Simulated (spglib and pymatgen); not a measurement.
Space group P2₁/c (No. 14); a = 9.100 Å, b = 14.740 Å, c = 11.758 Å, α = γ = 90.00°, β = 118.28°

```csv
atom,site,symmetry,x,y,z
Rb,4e,1,0.4932,0.3836,0.4317
Rb,4e,1,0.2117,0.3874,0.0261
Rb,4e,1,0.5880,0.1327,0.4058
Rb,4e,1,0.0157,0.1285,0.0365
Ga,4e,1,0.0005,0.9414,0.2581
Ga,4e,1,0.1415,0.7154,0.2557
As,4e,1,0.1995,0.5546,0.2576
As,4e,1,0.6292,0.3080,0.2145
As,4e,1,0.1062,0.2889,0.2707
As,4e,1,0.7282,0.4639,0.2206
```

Problem. Which lines does a powder of this crystal give with Cu Kα radiation (λ = 1.54184 Å)?

Solution. Simulated powder pattern, Cu Kα, λ = 1.54184 Å (kinematic, ideal powder, no thermal factors, no anomalous dispersion; the 30 strongest lines at most, above 1 %, up to 2θ = 90°):

```csv
2θ (°),I/Imax (%),hkl
11.04,20,(100)
12.57,22,(110)
14.75,14,(021)
15.36,24,(-1 0 2)
17.13,37,(002)
23.00,24,(210)
24.82,15,(131)
25.24,45,(112)
25.56,51,(-2 1 3)
25.77,24,(-1 2 3)
27.54,23,(-2 3 2)
28.08,38,(211)
28.75,17,(-1 4 2)+(230)
29.76,84,(042)
30.60,39,(132)
30.86,100,(-1 0 4)+(-2 3 3)
31.47,22,(-1 1 4)
32.73,27,(-3 2 1)
33.02,16,(231)
33.02,13,(240)
33.50,27,(-3 2 3)
34.15,18,(-1 5 2)
34.65,33,(004)
36.36,46,(-2 5 1)
41.73,16,(-4 2 2)
47.00,15,(420)
47.63,17,(-2 7 1)
52.73,24,(082)
54.22,18,(361)
55.74,16,(-3 6 5)
```

Coordinates from mp-15416 of the Materials Project (computed, not measured). Worked out with spglib and pymatgen to 0.01 Å.
